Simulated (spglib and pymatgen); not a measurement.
```cif
data_C15Mn5Y12
_chemical_formula_sum 'Y12 Mn5 C15'
_space_group_name_H-M_alt 'P-62m'
_space_group_IT_number 189
_space_group_name_Hall 'P -6 -2'
_cell_length_a 10.48632
_cell_length_b 10.48632
_cell_length_c 5.06337
_cell_angle_alpha 90.000
_cell_angle_beta 90.000
_cell_angle_gamma 120.000
loop_
_atom_site_label
_atom_site_type_symbol
_atom_site_symmetry_multiplicity
_atom_site_Wyckoff_symbol
_atom_site_fract_x
_atom_site_fract_y
_atom_site_fract_z
_atom_site_occupancy
Y1 Y 3 g 0.20590 0.20590 0.50000 1
Y2 Y 6 j 0.26970 0.45520 0.00000 1
Y3 Y 3 g 0.57150 0.57150 0.50000 1
Mn1 Mn 3 f 0.00000 0.15370 0.00000 1
Mn2 Mn 2 d 0.33333 0.66667 0.50000 1
C1 C 3 f 0.00000 0.32680 0.00000 1
C2 C 3 f 0.20500 0.20500 0.00000 1
C3 C 3 f 0.00000 0.45530 0.00000 1
C4 C 6 k 0.28140 0.47870 0.50000 1
```

### Question
List the strongest reflections for neutron radiation (λ = 1.5401 Å).

### Answer
Simulated powder pattern, neutron, λ = 1.5401 Å (kinematic, ideal powder, no thermal factors, coherent scattering alone; the 30 strongest lines at most, above 1 %, up to 2θ = 90°):

```json
[
 {"2θ (°)": "9.73", "d (Å)": "9.081", "I/Imax (%)": "22", "hkl": "(1 0 -1 0)"},
 {"2θ (°)": "16.89", "d (Å)": "5.243", "I/Imax (%)": "34", "hkl": "(1 1 -2 0)"},
 {"2θ (°)": "25.93", "d (Å)": "3.432", "I/Imax (%)": "44", "hkl": "(2 1 -3 0)"},
 {"2θ (°)": "34.16", "d (Å)": "2.622", "I/Imax (%)": "98", "hkl": "(2 2 -4 0)"},
 {"2θ (°)": "35.42", "d (Å)": "2.532", "I/Imax (%)": "72", "hkl": "(0002)"},
 {"2θ (°)": "35.60", "d (Å)": "2.519", "I/Imax (%)": "33", "hkl": "(3 1 -4 0)"},
 {"2θ (°)": "39.48", "d (Å)": "2.280", "I/Imax (%)": "13", "hkl": "(1 1 -2 2)"},
 {"2θ (°)": "39.65", "d (Å)": "2.270", "I/Imax (%)": "53", "hkl": "(4 0 -4 0)"},
 {"2θ (°)": "44.41", "d (Å)": "2.037", "I/Imax (%)": "33", "hkl": "(2 1 -3 2)"},
 {"2θ (°)": "50.03", "d (Å)": "1.821", "I/Imax (%)": "100", "hkl": "(2 2 -4 2)"},
 {"2θ (°)": "51.10", "d (Å)": "1.786", "I/Imax (%)": "35", "hkl": "(3 1 -4 2)"},
 {"2θ (°)": "52.28", "d (Å)": "1.748", "I/Imax (%)": "17", "hkl": "(3 3 -6 0)"},
 {"2θ (°)": "53.32", "d (Å)": "1.716", "I/Imax (%)": "13", "hkl": "(4 2 -6 0)"},
 {"2θ (°)": "54.21", "d (Å)": "1.690", "I/Imax (%)": "62", "hkl": "(4 0 -4 2)"},
 {"2θ (°)": "62.91", "d (Å)": "1.476", "I/Imax (%)": "17", "hkl": "(5 0 -5 2)"},
 {"2θ (°)": "64.74", "d (Å)": "1.438", "I/Imax (%)": "24", "hkl": "(3 3 -6 2)"},
 {"2θ (°)": "65.65", "d (Å)": "1.421", "I/Imax (%)": "19", "hkl": "(4 2 -6 2)"},
 {"2θ (°)": "68.33", "d (Å)": "1.371", "I/Imax (%)": "14", "hkl": "(5 1 -6 2)"},
 {"2θ (°)": "74.94", "d (Å)": "1.266", "I/Imax (%)": "22", "hkl": "(0004)"},
 {"2θ (°)": "75.39", "d (Å)": "1.259", "I/Imax (%)": "41", "hkl": "(6 2 -8 0)"},
 {"2θ (°)": "79.61", "d (Å)": "1.203", "I/Imax (%)": "26", "hkl": "(7 1 -8 0)"},
 {"2θ (°)": "80.84", "d (Å)": "1.188", "I/Imax (%)": "13", "hkl": "(2 1 -3 4)"},
 {"2θ (°)": "82.95", "d (Å)": "1.163", "I/Imax (%)": "16", "hkl": "(5 4 -9 0)"},
 {"2θ (°)": "83.66", "d (Å)": "1.155", "I/Imax (%)": "20", "hkl": "(5 3 -8 2)+(7 0 -7 2)"},
 {"2θ (°)": "84.99", "d (Å)": "1.140", "I/Imax (%)": "48", "hkl": "(2 2 -4 4)"},
 {"2θ (°)": "85.82", "d (Å)": "1.131", "I/Imax (%)": "17", "hkl": "(3 1 -4 4)"},
 {"2θ (°)": "86.15", "d (Å)": "1.128", "I/Imax (%)": "72", "hkl": "(6 2 -8 2)"},
 {"2θ (°)": "87.26", "d (Å)": "1.116", "I/Imax (%)": "13", "hkl": "(6 3 -9 1)"},
 {"2θ (°)": "87.91", "d (Å)": "1.109", "I/Imax (%)": "14", "hkl": "(7 2 -9 0)"},
 {"2θ (°)": "88.29", "d (Å)": "1.106", "I/Imax (%)": "33", "hkl": "(4 0 -4 4)"}
]
```

Structure: Materials Project mp-1207824, relaxed with DFT. (spglib and pymatgen; tolerance 0.01 Å.)
